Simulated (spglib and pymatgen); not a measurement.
Space group P6₃/mcm (No. 193); a = 9.6169 Å, b = 9.6169 Å, c = 6.6113 Å, α = 90.00°, β = 90.00°, γ = 120.00°

```csv
atom,site,symmetry,x,y,z
Nd,4d,3.2,0.3333,0.6667,0.0000
Nd,6g,m2m,0.2542,0.2542,0.2500
Cu,2b,-3.m,0.0000,0.0000,0.0000
Bi,6g,m2m,0.6154,0.6154,0.2500
```

All Cu atoms are moved by 0.15 Å along [110], the rest is kept.

Q: Which space group has the crystal after this change?

A: Orthorhombic, point group mm2 (order 4, from 24), Pearson symbol oS36. Geometry alone; nothing is said of energy. Sites in one of the equivalent settings:

Space group Amm2 (No. 38); a = 6.611 Å, b = 16.657 Å, c = 9.617 Å, α = 90.00°, β = 90.00°, γ = 90.00°

```
atom  site  symmetry       x       y       z
----  ----  --------  ------  ------  ------
Nd      8f         1  0.2500  0.3333  0.0000
Nd      4d       m..  0.0000  0.3729  0.3729
Nd      4e       m..  0.5000  0.1271  0.1271
Nd      2b       mm2  0.5000  0.5000  0.2458
Nd      2a       mm2  0.0000  0.0000  0.2542
Cu      4c       .m.  0.2500  0.0000  0.0156
Bi      4d       m..  0.0000  0.1923  0.1923
Bi      4e       m..  0.5000  0.3077  0.3077
Bi      2b       mm2  0.5000  0.5000  0.8846
Bi      2a       mm2  0.0000  0.0000  0.6154
```

Coordinates from mp-1189755 of the Materials Project (computed, not measured). Analysis: spglib and pymatgen, 0.01 Å.
